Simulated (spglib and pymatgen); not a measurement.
Er₃Cu₃Sb₄ in I-43d

Space group I-43d (No. 220); a = 9.4913 Å, b = 9.4913 Å, c = 9.4913 Å, α = 90.00°, β = 90.00°, γ = 90.00°

| atom | site | symmetry | x | y | z |
|---|---|---|---|---|---|
| Er | 12b | -4.. | 0.1250 | 0.5000 | 0.2500 |
| Cu | 12a | -4.. | 0.0000 | 0.2500 | 0.3750 |
| Sb | 16c | .3. | 0.1712 | 0.1712 | 0.1712 |

### Question
Expand the sites to the full conventional cell.

### Answer
40 atoms, in fractional coordinates:

```tsv
atom	x	y	z
Er	0.0000	0.2500	0.8750
Er	0.0000	0.7500	0.6250
Er	0.1250	0.5000	0.2500
Er	0.2500	0.1250	0.5000
Er	0.2500	0.8750	0.0000
Er	0.3750	0.5000	0.7500
Er	0.5000	0.2500	0.1250
Er	0.5000	0.7500	0.3750
Er	0.6250	0.0000	0.7500
Er	0.7500	0.3750	0.5000
Er	0.7500	0.6250	0.0000
Er	0.8750	0.0000	0.2500
Cu	0.0000	0.2500	0.3750
Cu	0.0000	0.7500	0.1250
Cu	0.1250	0.0000	0.7500
Cu	0.2500	0.3750	0.0000
Cu	0.2500	0.6250	0.5000
Cu	0.3750	0.0000	0.2500
Cu	0.5000	0.2500	0.6250
Cu	0.5000	0.7500	0.8750
Cu	0.6250	0.5000	0.2500
Cu	0.7500	0.1250	0.0000
Cu	0.7500	0.8750	0.5000
Cu	0.8750	0.5000	0.7500
Sb	0.0788	0.4212	0.5788
Sb	0.0788	0.5788	0.9212
Sb	0.1712	0.1712	0.1712
Sb	0.1712	0.8288	0.3288
Sb	0.3288	0.1712	0.8288
Sb	0.3288	0.8288	0.6712
Sb	0.4212	0.4212	0.4212
Sb	0.4212	0.5788	0.0788
Sb	0.5788	0.0788	0.4212
Sb	0.5788	0.9212	0.0788
Sb	0.6712	0.3288	0.8288
Sb	0.6712	0.6712	0.6712
Sb	0.8288	0.3288	0.1712
Sb	0.8288	0.6712	0.3288
Sb	0.9212	0.0788	0.5788
Sb	0.9212	0.9212	0.9212
```

The structure is the DFT-relaxed one (GGA, GGA+U or r2SCAN) of Materials Project entry mp-1105955. (spglib and pymatgen; tolerance 0.01 Å.)
